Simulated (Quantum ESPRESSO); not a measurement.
Field gradients of Rb3YF6 from a PBE PAW density (pw.x of a modified build of Quantum ESPRESSO, JTH datasets) with the all-electron reconstruction of Petrilli and co-workers. The input of pw.x:

```
&CONTROL
  calculation = 'scf'
  prefix = 'x'
  pseudo_dir = './pseudo'
  outdir = './out'
  tprnfor = .true.
/
&SYSTEM
  ibrav = 0
  nat = 10
  ntyp = 3
  ecutwfc = 45
  ecutrho = 180
  occupations = 'fixed'
  nbnd = 44
/
&ELECTRONS
  conv_thr = 1e-11
/
ATOMIC_SPECIES
Rb 85.468 Rb.GGA_PBE-JTH.UPF
Y 88.906 Y.GGA_PBE-JTH.UPF
F 18.998 F.GGA_PBE-JTH.UPF
CELL_PARAMETERS angstrom
    0.000000000000     4.771795000000     4.771795000000
    4.771795000000     0.000000000000     4.771795000000
    4.771795000000     4.771795000000     0.000000000000
ATOMIC_POSITIONS crystal
Rb     0.750000000000     0.750000000000     0.750000000000
Rb     0.250000000000     0.250000000000     0.250000000000
Rb     0.500000000000     0.500000000000     0.500000000000
Y      0.000000000000     0.000000000000    -0.000000000000
F      0.773990000000     0.226010000000     0.226010000000
F      0.226010000000     0.773990000000     0.773990000000
F      0.226010000000     0.773990000000     0.226010000000
F      0.773990000000     0.226010000000     0.773990000000
F      0.226010000000     0.226010000000     0.773990000000
F      0.773990000000     0.773990000000     0.226010000000
K_POINTS automatic
4 4 4 0 0 0
```
Geometry: a computed entry of the Materials Project; it was not checked against measured cells. It is Rb3YF6 in Fm-3m; whether this form has been observed was not checked. Stability against distortions was not tested. The run has no spin polarisation.

Vzz is the sum of three terms, each taken along its main axis: the smooth valence density, the ions (nucleus and frozen core) with the augmentation charges of all other spheres, and the all-electron minus smooth density in the atom's own sphere. The split hangs on the datasets.  Cores are frozen. Against all-electron runs on small test molecules, this scheme's |Vzz| missed by −6 to +4 % (−29 % in KF) on F.

| site | smooth valence density | ions and other spheres | own sphere | Vzz (a.u.) |
|---|---|---|---|---|
| F (atoms 5, 6, 7, 8, 9, 10) | -0.432 | 0.437 | ? | ? |

Q: Complete the blanks.

A: 
- F (atoms 5, 6, 7, 8, 9, 10), own sphere: -0.077
- F (atoms 5, 6, 7, 8, 9, 10), Vzz (a.u.): -0.072
